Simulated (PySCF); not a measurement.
Gas-phase reaction: i-Si4H10 + 4 H2O → 4 H3SiOH + H2

Computed with PySCF and rigid-rotor harmonic-oscillator thermochemistry at 1 bar. † marks an energy on the PBE0/def2-TZVP geometry and frequencies; other levels use their own. All species are closed-shell singlets. H3SiOH: computed as isolated molecules; such fragments, hydroxides, amides, oligomers or adducts are transient or little studied in the gas.

PBE0/def2-SVP† gives ΔH°(298 K) = -256 kJ.

What do PBE/def2-TZVP†, r2SCAN/def2-TZVP†, PBE/def2-SVP give?

PBE/def2-TZVP†: -273 kJ; r2SCAN/def2-TZVP†: -328 kJ; PBE/def2-SVP: -266 kJ. For scale, ΔH°(298 K) is -256 kJ at this level, -347 kJ at ωB97M-V/def2-TZVP†, and runs from -414 to -256 kJ over the 17 levels computed.
